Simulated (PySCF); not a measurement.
SMILES c1csc(CCC=O)c1 (C₇H₈OS), GFN2-xTB optimised geometry.

```
17

O     -0.01    -2.92     2.15
C     -1.10    -2.50     2.43
C     -2.12    -1.99     1.45
C     -1.54    -1.80     0.04
C     -0.61    -0.64     0.00
C      0.75    -0.64     0.00
C      1.31     0.66     0.00
C      0.36     1.64     0.00
S     -1.23     0.99     0.00
H     -1.46    -2.48     3.48
H     -2.94    -2.72     1.43
H     -2.53    -1.05     1.83
H     -2.36    -1.64    -0.66
H     -1.00    -2.70    -0.24
H      1.33    -1.54     0.01
H      2.36     0.86     0.00
H      0.49     2.70     0.00
```

Density from CAM-B3LYP/def2-SVP in PySCF 2.14.0 at that geometry.

Minimum of the electron density along straight lines between bonded atoms, close to the bond critical point (lines longer than 1.1 times the sum of covalent radii, or with two minima, are not listed):

```tsv
bond	length / Å	ρ at the minimum / e bohr⁻³	∇²ρ there / e bohr⁻⁵	position (fraction from the first atom)
O1–C2	1.197	0.419	0.56	0.67
C2–C3	1.501	0.264	-0.66	0.51
C3–C4	1.533	0.241	-0.55	0.51
C4–C5	1.491	0.260	-0.62	0.49
C5–C6	1.358	0.327	-0.84	0.51
C6–C7	1.415	0.297	-0.75	0.50
C7–C8	1.355	0.327	-0.84	0.49
C5–S9	1.738	0.211	-0.44	0.46
C8–S9	1.721	0.217	-0.48	0.47
C2–H10	1.109	0.276	-1.05	0.64
C3–H11	1.094	0.272	-0.99	0.63
C3–H12	1.093	0.275	-1.01	0.63
C4–H13	1.092	0.277	-1.02	0.63
C4–H14	1.092	0.278	-1.05	0.64
C6–H15	1.075	0.285	-1.12	0.64
C7–H16	1.075	0.284	-1.10	0.64
C8–H17	1.072	0.286	-1.13	0.64
```
